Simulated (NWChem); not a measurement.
```tsv
	SMILES	formula	geometry optimised at
A	O=C1C[Si@H](O)O1	C2H4O3Si	PBE0/def2-SVP
B	O[Si](C=O)(F)F	CH2F2O2Si	PBE-D3(BJ)/def2-SVP
C	C([SiH2]F)F	CH4F2Si	PBE0/def2-SVP
D	FC=C=C(F)F	C3HF3	PBE-D3(BJ)/def2-SVP
```

Rank by solvation free energy in water, lowest first, as NWChem gives it at M06-2X/6-31G* with SMD on gas-phase geometries. Flexible species stand in one conformer each, which need not be the lowest.

A (-10.5 kcal/mol), B (-4.8 kcal/mol), C (-0.5 kcal/mol), D (2.5 kcal/mol)
